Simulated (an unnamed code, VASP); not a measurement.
# Cross-check of Ca2AsF between VASP and the unnamed code, part 3 of 3

Aim: how closely do two programs agree when they are given the same cell, functional and k mesh? The cell is invented: As first built, before any earlier steps moved the atoms: it takes the Ca2NF structure with some of its atoms replaced by other elements, volume scaled by an estimate. It may not be a known or stable phase. The cell comes out of the VASP series on this material, whose earlier steps may have relaxed, scaled or displaced it; both programs get it as it stands.

VASP 6.6.1 and the unnamed code.

So far: Starting point; the unnamed code: zone-centre phonons, revPBE; VASP: zone-centre phonons, revPBE.

### Step 3. VASP: zone-centre phonons, revPBE (continued)

Level of this step: revPBE; plane waves and PAW (As, Ca_sv, F); invented cell (VASP).

Numbers of over 12 decimals in the logs are rounded to 6 here.

Parts of OUTCAR (step 3):

```text
ion  position               nearest neighbor table
   1  0.000  0.000  0.000-   3 2.87   2 2.87   3 2.87   3 2.87   2 2.87   2 2.87
   2  0.251  0.251  0.251-   1 2.87   1 2.87   1 2.87
   3  0.749  0.749  0.749-   1 2.87   1 2.87   1 2.87
   4  0.500  0.500  0.500-

  LATTYP: Found a trigonal (rhomboedric) cell.
 ALAT       =     6.6362396972
 COS(alpha) =     0.7975564425

 Subroutine GETGRP returns: Found 12 space group operations
 (whereof 12 operations were pure point group operations)

The static configuration has the point symmetry D_3d.

 Found     32 irreducible k-points:

   k-points           NKPTS =     32   k-points in BZ     NKDIM =     32   number of bands    NBANDS=     22

   dimension x,y,z NGX =    50 NGY =   50 NGZ =   50
   dimension x,y,z NGXF=   100 NGYF=  100 NGZF=  100

   ENCUT  =  520.0 eV  38.22 Ry    6.18 a.u.  12.34 12.34 12.34*2*pi/ulx,y,z

   NELECT =      32.0000    total number of electrons

 k-points in reciprocal lattice and weights: Automatic mesh
   0.00000000  0.00000000  0.00000000       0.005
   0.16666667  0.00000000  0.00000000       0.028
   0.33333333  0.00000000  0.00000000       0.028
   0.50000000  0.00000000  0.00000000       0.014
   0.16666667  0.16666667  0.00000000       0.028
   0.33333333  0.16666667  0.00000000       0.056
   0.50000000  0.16666667  0.00000000       0.056
  -0.33333333  0.16666667 -0.00000000       0.056
  -0.16666667  0.16666667  0.00000000       0.028
[...]
-0.33333333  0.50000000  0.33333333       0.028
   0.50000000  0.50000000  0.50000000       0.005

 average (electrostatic) potential at core
       1 -49.9029       2 -47.0225       3 -47.0225       4 -77.2445

  Total        0.0030073      0.0030073     -0.0249710      0.0000000      0.0000000      0.0000000
  in kB        0.0505516      0.0505516     -0.4197576      0.0000000      0.0000000      0.0000000
  external PRESSURE =      -0.1062181 kB  Pullay stress =       0.0000000 kB

  energy-cutoff  :      520.00
  volume of cell :       95.31
      direct lattice vectors                 reciprocal lattice vectors
     2.111344234  1.218984939  6.172193983     0.236815954  0.136725780  0.054005648
    -2.111344234  1.218984939  6.172193983    -0.236815954  0.136725780  0.054005648
     0.000000000 -2.437969878  6.172193983     0.000000000 -0.273451560  0.054005648

 POSITION                                       TOTAL-FORCE (eV/Angst)
 -----------------------------------------------------------------------------------
      0.00000      0.00000      0.00000         0.000000     -0.000000      0.000000
      0.00000      0.00000      4.64877         0.000000     -0.000000     -0.009099
      0.00000      0.00000     13.86781         0.000000     -0.000000      0.009099
      0.00000      0.00000      9.25829         0.000000      0.000000     -0.000000
 -----------------------------------------------------------------------------------
    total drift:                                0.000000      0.000000     -0.000000

 Eigenvectors and eigenvalues of the dynamical matrix
 ----------------------------------------------------

   1 f  =    6.961497 THz    43.740378 2PiTHz  232.210555 cm-1    28.790427 meV
             X         Y         Z           dx          dy          dz
      0.000000  0.000000  0.000000    -0.000000    0.000000   -0.000000
      0.000000  0.000000  4.648770    -0.000000   -0.000000    0.707107
      0.000000  0.000000 13.867812    -0.000000    0.000000   -0.707107
      0.000000  0.000000  9.258291    -0.000000    0.000000    0.000000

   2 f  =    6.164780 THz    38.734452 2PiTHz  205.634910 cm-1    25.495468 meV
             X         Y         Z           dx          dy          dz
      0.000000  0.000000  0.000000     0.000000    0.000000   -0.739401
      0.000000  0.000000  4.648770     0.000000    0.000000    0.345227
      0.000000  0.000000 13.867812     0.000000   -0.000000    0.345227
      0.000000  0.000000  9.258291     0.000000    0.000000    0.463597

   3 f  =    5.799439 THz    36.438949 2PiTHz  193.448457 cm-1    23.984541 meV
             X         Y         Z           dx          dy          dz
      0.000000  0.000000  0.000000    -0.748096    0.000000   -0.000000
      0.000000  0.000000  4.648770     0.453036   -0.000000    0.000000
      0.000000  0.000000 13.867812     0.453036   -0.000000   -0.000000
      0.000000  0.000000  9.258291     0.172828   -0.000000    0.000000

   4 f  =    5.799438 THz    36.438942 2PiTHz  193.448421 cm-1    23.984537 meV
             X         Y         Z           dx          dy          dz
      0.000000  0.000000  0.000000    -0.000000   -0.748096   -0.000000
      0.000000  0.000000  4.648770     0.000000    0.453036   -0.000000
      0.000000  0.000000 13.867812     0.000000    0.453036    0.000000
      0.000000  0.000000  9.258291     0.000000    0.172828    0.000000

   5 f  =    4.381353 THz    27.528851 2PiTHz  146.146195 cm-1    18.119811 meV
             X         Y         Z           dx          dy          dz
      0.000000  0.000000  0.000000     0.000000    0.000000    0.000000
      0.000000  0.000000  4.648770     0.707107   -0.000000   -0.000000
      0.000000  0.000000 13.867812    -0.707107    0.000000    0.000000
      0.000000  0.000000  9.258291    -0.000000    0.000000    0.000000

   6 f  =    4.381352 THz    27.528846 2PiTHz  146.146168 cm-1    18.119807 meV
             X         Y         Z           dx          dy          dz
      0.000000  0.000000  0.000000    -0.000000   -0.000000    0.000000
      0.000000  0.000000  4.648770    -0.000000   -0.707107   -0.000000
      0.000000  0.000000 13.867812     0.000000    0.707107    0.000000
      0.000000  0.000000  9.258291    -0.000000    0.000000    0.000000

   7 f  =    3.420032 THz    21.488695 2PiTHz  114.079990 cm-1    14.144110 meV
             X         Y         Z           dx          dy          dz
      0.000000  0.000000  0.000000    -0.000000   -0.000000    0.149444
      0.000000  0.000000  4.648770    -0.000000   -0.000000   -0.390596
      0.000000  0.000000 13.867812    -0.000000    0.000000   -0.390596
      0.000000  0.000000  9.258291    -0.000000   -0.000000    0.820083

   8 f  =    0.015298 THz     0.096119 2PiTHz    0.510281 cm-1     0.063267 meV
             X         Y         Z           dx          dy          dz
      0.000000  0.000000  0.000000    -0.657328    0.000048    0.000000
      0.000000  0.000000  4.648770    -0.480668    0.000035   -0.000000
      0.000000  0.000000 13.867812    -0.480668    0.000035    0.000000
      0.000000  0.000000  9.258291    -0.325327    0.000024    0.000000

   9 f  =    0.015298 THz     0.096119 2PiTHz    0.510281 cm-1     0.063267 meV
             X         Y         Z           dx          dy          dz
      0.000000  0.000000  0.000000    -0.000048   -0.657328    0.000000
      0.000000  0.000000  4.648770    -0.000035   -0.480668    0.000000
      0.000000  0.000000 13.867812    -0.000035   -0.480668   -0.000000
      0.000000  0.000000  9.258291    -0.000024   -0.325327    0.000000

  10 f/i=    0.020457 THz     0.128537 2PiTHz    0.682382 cm-1     0.084604 meV
             X         Y         Z           dx          dy          dz
      0.000000  0.000000  0.000000     0.000000    0.000000    0.656469
      0.000000  0.000000  4.648770     0.000000    0.000000    0.477759
      0.000000  0.000000 13.867812     0.000000   -0.000000    0.477759
      0.000000  0.000000  9.258291     0.000000    0.000000    0.335472

  11 f/i=    3.161089 THz    19.861707 2PiTHz  105.442576 cm-1    13.073207 meV
             X         Y         Z           dx          dy          dz
      0.000000  0.000000  0.000000     0.000000    0.090950    0.000000
      0.000000  0.000000  4.648770     0.000000    0.252423    0.000000
      0.000000  0.000000 13.867812     0.000000    0.252423    0.000000
      0.000000  0.000000  9.258291    -0.000000   -0.929674    0.000000

  12 f/i=    3.161089 THz    19.861711 2PiTHz  105.442595 cm-1    13.073210 meV
             X         Y         Z           dx          dy          dz
      0.000000  0.000000  0.000000    -0.090950    0.000000   -0.000000
      0.000000  0.000000  4.648770    -0.252423    0.000000    0.000000
      0.000000  0.000000 13.867812    -0.252423    0.000000   -0.000000
      0.000000  0.000000  9.258291     0.929674   -0.000000    0.000000

 ELASTIC MODULI CONTR FROM IONIC RELAXATION (kBar)
 Direction    XX          YY          ZZ          XY          YZ          ZX
 --------------------------------------------------------------------------------
 XX        -274.2945    155.4268   -121.5366     -0.0000   -243.6851     -0.0000
 YY         155.4268   -274.2942   -121.5366     -0.0000    243.6851     -0.0000
 ZZ        -121.5366   -121.5366   -248.5311     -0.0000      0.0000     -0.0000
 XY          -0.0000     -0.0000     -0.0000   -214.8606     -0.0000   -232.7982
 YZ        -243.6851    243.6851      0.0000     -0.0000   -276.3766     -0.0000
 ZX          -0.0000     -0.0000     -0.0000   -232.7982     -0.0000   -252.2335
 --------------------------------------------------------------------------------
```

The gap is read on the k-mesh alone, so it is an upper bound where the band edges lie off the mesh. Energies printed during the response cycles are not total energies of the cell. The PAW data sets were made with PBE, which is usual practice but a small mismatch for other functionals.

### Step 4. Side by side

Known differences besides the PAW data sets themselves: the data sets hold 42 valence electrons in the unnamed code (default PAW (the set named soft_2) files) and 32 in VASP; the cutoff is 420 eV in the unnamed code and 520 eV in VASP; the unnamed code makes its cores anew for this functional, VASP keeps those of its PBE data sets; VASP leaves aspherical gradient terms in its spheres out (LASPH is not set), the unnamed code keeps them. Total energies have different zeros and are not compared.

Both answers:

```csv
quantity,unnamed code,VASP,difference
mode 1 to 2 (cm⁻¹),-107.4,-105.4,+1.88 %
mode 6 (cm⁻¹),114.2,114.1,+0.07 %
mode 7 to 8 (cm⁻¹),144.1,146.1,-1.42 %
mode 9 to 10 (cm⁻¹),192.0,193.4,-0.73 %
mode 11 (cm⁻¹),205.3,205.6,-0.14 %
mode 12 (cm⁻¹),231.5,232.2,-0.31 %
```

### Step 5. What came out

```json
{"difference in mode 1 to 2 (zone-centre phonons, revPBE)": "1.9 %"}
```

In words: The difference in mode 1 to 2 is 1.9 % (zone-centre phonons, revPBE), within the 3 % picked in this series as the mark of a large difference. How closely two codes agree says nothing of how well the functional describes the real material.

[Lines on the potential files, build, host, timing and source positions are cut from VASP's logs without a mark.]

[Logs are printed without paths, hosts, clocks, repeated set-up lines and the standing remarks that a program may print on its own settings, such as how far it seeks lower states.]

[Hosts, paths, dates, database ids (printed as entryN), source tags and the programs' standing remarks are cut or masked in the printed files.]
